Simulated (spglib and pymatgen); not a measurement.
HfTiB4 in P6/mmm

Space group P6/mmm (No. 191); a = 3.0836 Å, b = 3.0836 Å, c = 6.7056 Å, α = 90.00°, β = 90.00°, γ = 120.00°

```json
[
 {"atom": "Hf", "site": "1a", "symmetry": "6/mmm", "x": "0.0000", "y": "0.0000", "z": "0.0000"},
 {"atom": "Ti", "site": "1b", "symmetry": "6/mmm", "x": "0.0000", "y": "0.0000", "z": "0.5000"},
 {"atom": "B", "site": "4h", "symmetry": "3m.", "x": "0.3333", "y": "0.6667", "z": "0.2622"}
]
```

### Question
How many optical modes are there at Γ, of which symmetry, and which show in IR and Raman spectra?

### Answer
Point group 6/mmm, 6 atoms in the primitive cell, 18 modes. Γ = A1g + B1g + E1g + E2g + 3A2u + B2u + 3E1u + E2u. Acoustic: A2u + E1u. IR active: 2A2u + 2E1u. Raman active: A1g + E1g + E2g. Silent: B1g + B2u + E2u. (Labels as in phonopy's character tables, standard setting.)

Coordinates from mp-1224263 of the Materials Project (computed, not measured). Analysis: spglib and pymatgen, 0.01 Å.
